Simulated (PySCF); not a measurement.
Gas-phase reaction: 2 vinylsilane + SiH₄ → Si + 2 ethylsilane

Method: PySCF energies plus ideal-gas RRHO corrections (1 bar). † marks an energy on the PBE0/def2-TZVP geometry and frequencies. MP2 freezes the core. Open shells (unrestricted): Si (multiplicity 3); the rest are closed-shell singlets. Spin-orbit splitting is ignored; it lowers the true energy and changes the entropy of Si. MP2 isn't extrapolated to the basis-set limit.

LDA/def2-TZVP† gives ΔH°(298 K) = 158 kJ.

Question: What do r2SCAN/def2-TZVP†, ωB97M-V/def2-TZVP†, MP2/def2-TZVPP† give?

Answer: r2SCAN/def2-TZVP†: 160 kJ; ωB97M-V/def2-TZVP†: 164 kJ; MP2/def2-TZVPP†: 149 kJ. For scale, ΔH°(298 K) is 158 kJ at this level, 164 kJ at ωB97M-V/def2-TZVP†, and runs from 70 to 237 kJ over the 20 levels computed.
